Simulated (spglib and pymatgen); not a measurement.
# K2CoF6 in I4/mmm

```cif
data_Co2F12K4
_chemical_formula_sum 'K4 Co2 F12'
_space_group_name_H-M_alt 'I4/mmm'
_space_group_IT_number 139
_space_group_name_Hall '-I 4 2'
_cell_length_a 5.69523
_cell_length_b 5.69523
_cell_length_c 7.92095
_cell_angle_alpha 90.000
_cell_angle_beta 90.000
_cell_angle_gamma 90.000
loop_
_atom_site_label
_atom_site_type_symbol
_atom_site_symmetry_multiplicity
_atom_site_Wyckoff_symbol
_atom_site_fract_x
_atom_site_fract_y
_atom_site_fract_z
_atom_site_occupancy
K1 K 4 d 0.00000 0.50000 0.25000 1
Co1 Co 2 a 0.00000 0.00000 0.00000 1
F1 F 8 h 0.22292 0.22292 0.00000 1
F2 F 4 e 0.00000 0.00000 0.22415 1
```

**Question.** How many optical modes are there at Γ, of which symmetry, and which show in IR and Raman spectra?

**Answer.** Point group 4/mmm, 9 atoms in the primitive cell, 27 modes. Γ = 2A1g + A2g + 2B1g + B2g + 3Eg + 4A2u + B1u + 5Eu. Acoustic: A2u + Eu. IR active: 3A2u + 4Eu. Raman active: 2A1g + 2B1g + B2g + 3Eg. Silent: A2g + B1u. (Labels as in phonopy's character tables, standard setting.)

Structure: Materials Project mp-1206883, relaxed with DFT. (spglib and pymatgen; tolerance 0.01 Å.)
